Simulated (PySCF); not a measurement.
Gas-phase reaction: CH3NH2 + 2 CH4 + 2 S ⇌ (CH3)3N + 2 H2S

Energies from PySCF (xtb for GFN2), thermal terms from the rigid-rotor harmonic-oscillator model, ideal gas at 1 bar. † marks an energy on the PBE0/def2-TZVP geometry and frequencies; other levels use their own. MP2 and CCSD(T) freeze the core. 6-31G* has spherical d functions here. Open shells (unrestricted): S (multiplicity 3, electronic degeneracy 9); the rest are closed-shell singlets. GFN2 has no spin-polarisation term. Spin-orbit splitting is ignored; it lowers the true energy and changes the entropy of S. B3LYP is the form with VWN-RPA correlation. MP2 isn't extrapolated to the basis-set limit; its ΔH°(298 K) is -403.7 kJ in def2-SVP and -450.4 kJ in def2-TZVPP. CCSD(T) isn't extrapolated to the basis-set limit. The harmonic model lacks anharmonicity and excited electronic states, which grow with temperature; levels with a mode under 35 cm⁻¹ are left out. Internal rotation in CH3NH2, (CH3)3N is treated as a harmonic vibration of one conformer, which makes the entropy rough.

ΔH° and ΔS° at 298 K: B3LYP/def2-TZVP† -418 kJ, -254 J/K; CCSD(T)/def2-SVP† -392 kJ, -254 J/K; GFN2-xTB -567 kJ, -251 J/K; HF/6-31G* -149 kJ, -256 J/K; M06-2X/def2-TZVP† -463 kJ, -254 J/K; MP2/def2-SVP† -404 kJ, -254 J/K.

**Question.** With the heat capacities included, give log10 K (1 bar) at 800, 1000, 1600, 1800, 2500 K from B3LYP/def2-TZVP†, CCSD(T)/def2-SVP†, GFN2-xTB, HF/6-31G*, M06-2X/def2-TZVP†, MP2/def2-SVP†.

**Answer.** 
```json
[
 {"T (K)": "800", "B3LYP/def2-TZVP†": "14.0", "CCSD(T)/def2-SVP†": "12.4", "GFN2-xTB": "24.0", "HF/6-31G*": "-3.7", "M06-2X/def2-TZVP†": "17.0", "MP2/def2-SVP†": "13.1"},
 {"T (K)": "1000", "B3LYP/def2-TZVP†": "8.6", "CCSD(T)/def2-SVP†": "7.3", "GFN2-xTB": "16.7", "HF/6-31G*": "-5.6", "M06-2X/def2-TZVP†": "11.0", "MP2/def2-SVP†": "7.9"},
 {"T (K)": "1600", "B3LYP/def2-TZVP†": "0.6", "CCSD(T)/def2-SVP†": "-0.2", "GFN2-xTB": "5.8", "HF/6-31G*": "-8.3", "M06-2X/def2-TZVP†": "2.1", "MP2/def2-SVP†": "0.2"},
 {"T (K)": "1800", "B3LYP/def2-TZVP†": "-0.8", "CCSD(T)/def2-SVP†": "-1.6", "GFN2-xTB": "3.9", "HF/6-31G*": "-8.8", "M06-2X/def2-TZVP†": "0.5", "MP2/def2-SVP†": "-1.2"},
 {"T (K)": "2500", "B3LYP/def2-TZVP†": "-4.1", "CCSD(T)/def2-SVP†": "-4.6", "GFN2-xTB": "-0.5", "HF/6-31G*": "-9.9", "M06-2X/def2-TZVP†": "-3.1", "MP2/def2-SVP†": "-4.4"}
]
```
